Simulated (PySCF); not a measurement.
Gas-phase reaction: 2 PH3 + SiH = H3SiPH2 + PH2

Computed with PySCF and rigid-rotor harmonic-oscillator thermochemistry at 1 bar. † marks an energy on the PBE0/def2-TZVP geometry and frequencies; other levels use their own. Open shells (unrestricted): SiH (multiplicity 2), PH2 (multiplicity 2); the rest are closed-shell singlets. Spin-orbit splitting is ignored; it lowers the true energy and changes the entropy of SiH. B3LYP is the form with VWN-RPA correlation. PH2: computed as isolated molecules; such fragments, hydroxides, amides, oligomers or adducts are transient or little studied in the gas.

B3LYP/def2-TZVP† gives ΔH°(298 K) = -206 kJ.

**Question.** What do LDA/def2-TZVP†, PBE/def2-SVP, M06-2X/def2-TZVP† give?

**Answer.** LDA/def2-TZVP†: -243 kJ; PBE/def2-SVP: -220 kJ; M06-2X/def2-TZVP†: -217 kJ. For scale, ΔH°(298 K) is -206 kJ at this level, -215 kJ at ωB97M-V/def2-TZVP†, and runs from -243 to -194 kJ over the 20 levels computed.
